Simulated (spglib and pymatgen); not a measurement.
Space group I4/mcm (No. 140); a = 5.686 Å, b = 5.686 Å, c = 10.323 Å, α = 90.00°, β = 90.00°, γ = 90.00°

```tsv
atom	site	symmetry	x	y	z
Na	4a	422	0.0000	0.0000	0.2500
Br	4d	m.mm	0.0000	0.5000	0.0000
F	16l	..m	0.3332	0.1668	0.1330
```

**Question.** Decompose the zone-centre vibrations into irreducible representations and say which are IR or Raman active.

**Answer.** Point group 4/mmm, 12 atoms in the primitive cell, 36 modes. Γ = 2A1g + 2A2g + B1g + 2B2g + 4Eg + A1u + 4A2u + 3B1u + B2u + 6Eu. Acoustic: A2u + Eu. IR active: 3A2u + 5Eu. Raman active: 2A1g + B1g + 2B2g + 4Eg. Silent: 2A2g + A1u + 3B1u + B2u. (Labels as in phonopy's character tables, standard setting.)

Coordinates from mp-1210052 of the Materials Project (computed, not measured). Worked out with spglib and pymatgen to 0.01 Å.
